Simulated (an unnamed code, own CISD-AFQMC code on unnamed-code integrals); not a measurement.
C2H2O, SMILES `C=C=O` (charge 0, multiplicity 1).

Cartesian coordinates (Å):
SMILES: C=C=O
```xyz
5

C     -0.5241     0.0050     0.0876
C      0.7414    -0.0071     0.4196
O      1.8628    -0.0178     0.7138
H     -1.0189    -0.9204    -0.1626
H     -1.0613     0.9403     0.0672
```
Charge 0, spin multiplicity 1.

Frozen-core energies in cc-pVTZ from the unnamed code at a geometry from B3LYP-D3(BJ)/def2-TZVP; the HF reference has <S^2> = 0.00 and the T1 diagnostic is 0.017.

```
level    energy (Ha)
-------  -----------
HF        -151.78469
MP2       -152.32353
CCSD      -152.33193
CCSD(T)   -152.35813
```

Question: Estimate the energies of CCSDT, phaseless AFQMC, CISD trial (own CISD-AFQMC code on the unnamed code integrals; ±0.40 mHa) and CCSDT(Q), and give each level's difference from CCSDT(Q).

Answer: 
```csv
level,energy (Ha),difference from CCSDT(Q) (mHa)
MP2,-152.32353,36.51
CCSD,-152.33193,28.11
CCSD(T),-152.35813,1.92
CCSDT,-152.35838,1.66
"phaseless AFQMC, CISD trial (own CISD-AFQMC code on the unnamed code integrals; ±0.40 mHa)",-152.35929,0.76
CCSDT(Q),-152.36005,0.00
```
